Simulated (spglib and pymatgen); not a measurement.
## Fe$_{3}$Ge structure problem

A powder of Fe$_{3}$Ge is cubic.

Simulated powder pattern, Cu Kα, λ = 1.54184 Å (kinematic, ideal powder, no thermal factors, no anomalous dispersion; the 18 strongest lines at most, above 1 %, up to 2θ = 90°):

| 2θ (°) | I/Imax (%) |
|---|---|
| 26.85 | 1.0 |
| 44.56 | 100 |
| 64.85 | 15 |
| 82.10 | 29 |

Q: What lattice and cell parameters give these lines?

A: With 1/d² = (h² + k² + l²)/a², the values of sin²θ stand in the ratios 3 : 8 : 16 : 24. Centring F, a = 5.751 Å, b = 5.751 Å, c = 5.751 Å, α = 90.00°, β = 90.00°, γ = 90.00°. Lines: 26.85° (111), 44.56° (220), 64.85° (400), 82.10° (422). The structure behind the pattern has space group Fm-3m (No. 225); the lines alone need not fix it.

The structure is the DFT-relaxed one (GGA, GGA+U or r2SCAN) of Materials Project entry mp-20711. (spglib and pymatgen; tolerance 0.01 Å.)
